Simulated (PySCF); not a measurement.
H₄O₄Zr, SMILES [OH][Zr]([OH])([OH])[OH], multiplicity 1.

Geometry optimised at r2SCAN-D4/def2-SVP. The spin state was assumed, not searched. The isomer is the one that the SMILES or the coordinates give; other isomers of the formula were not compared. The def2 effective core potentials stand for the cores of Zr; spin–orbit coupling is left out. One conformer was computed; it need not be the lowest.

All values below come from r2SCAN/def2-TZVP (PySCF).

Symmetry labels are those of the subgroup D2 that the program uses (full group Td).

Computed valence orbital energies around the gap with their symmetry:
```csv
orbital,symmetry,energy (eV)
HOMO−7,A,-8.36
HOMO−6,A,-8.36
HOMO−5,B1,-7.70
HOMO−4,B2,-7.70
HOMO−3,B3,-7.70
HOMO−2,B1,-7.16
HOMO−1,B2,-7.16
HOMO,B3,-7.16
LUMO,A,0.01
LUMO+1,A,0.23
LUMO+2,A,0.23
LUMO+3,B1,0.56
```
